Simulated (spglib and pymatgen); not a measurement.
## ZrOs in Pm-3m

Space group Pm-3m (No. 221); a = b = c = 3.2765 Å, α = β = γ = 90.00°

```json
[
 {"atom": "Zr", "site": "1b", "symmetry": "m-3m", "x": "0.5000", "y": "0.5000", "z": "0.5000"},
 {"atom": "Os", "site": "1a", "symmetry": "m-3m", "x": "0.0000", "y": "0.0000", "z": "0.0000"}
]
```

Task: How many optical modes are there at Γ, of which symmetry, and which show in IR and Raman spectra?

Result: Point group m-3m, 2 atoms in the primitive cell, 6 modes. Γ = 2T1u. Acoustic: T1u. IR active: T1u. Raman active: none. Silent: none. (Labels as in phonopy's character tables, standard setting.)

Structure: Materials Project mp-11541, relaxed with DFT. By spglib and pymatgen, symprec 0.01 Å.
